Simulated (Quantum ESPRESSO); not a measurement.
**Quadrupole interaction in Mg₃ZnO₄ (changed cell)**

```xyz
8
Lattice="4.3229 0.0000 0.0000 0.0000 4.3229 0.0000 0.0000 0.0000 4.1945" Properties=species:S:1:pos:R:3 pbc="T T T"
Mg     0.0000     2.1614     2.0972
Mg     2.1614     0.0000     2.0972
Mg     2.1614     2.1614     0.0000
Zn     0.0000     0.0000     0.0000
O      2.1614     0.0000     0.0000
O      0.0000     2.1614     0.0000
O      0.0000     0.0000     2.0972
O      2.1614     2.1614     2.0972
```
The cell was made here from a computed Materials Project entry: strained by -2 % along the cube axis and by +1 % across it, atoms relaxed (PBE without dispersion, pw.x of a modified build of Quantum ESPRESSO, symmetry kept). The parent is Mg3ZnO4 in Pm-3m; whether this form has been observed was not checked. Stability against distortions was not tested.

Principal values are ordered |Vxx| ≤ |Vyy| ≤ |Vzz|, η = (Vxx − Vyy)/Vzz, and C_Q = eQVzz/h is given by its size. Cores are frozen. Against all-electron runs on small test molecules, this scheme's |Vzz| missed by +4 % on Zn, −2 to +6 % on O. Mg had no test against all-electron runs. The structure is static (0 K, no zero-point motion).

Quadrupole moments taken as inputs (sizes, barn, from the tables of PySCF and pymatgen): ²⁵Mg 0.199, ⁶⁷Zn 0.15, ¹⁷O 0.0256.

**Question.** What do the calculations give at each independent site (field gradients by a PBE PAW density (pw.x of Quantum ESPRESSO, JTH datasets) with the all-electron reconstruction of Petrilli and co-workers, 22.5 Ha, k-mesh 5×5×5 through Γ)?

**Answer.** 
```tsv
site	site symmetry	Vzz (10²¹ V/m²)	η_Q	∣C_Q∣ (MHz)
Mg1 (atoms 1, 2)	mmm	-0.77	0.23	3.70 (²⁵Mg)
Mg2 (atom 3)	4/mmm	-0.86	0.00	4.14 (²⁵Mg)
Zn (atom 4)	4/mmm	-1.77	0.00	6.44 (⁶⁷Zn)
O1 (atoms 5, 6)	mmm	3.88	0.13	2.40 (¹⁷O)
O2 (atom 7)	4/mmm	4.20	0.00	2.60 (¹⁷O)
O3 (atom 8)	4/mmm	-0.43	0.00	0.27 (¹⁷O)
```
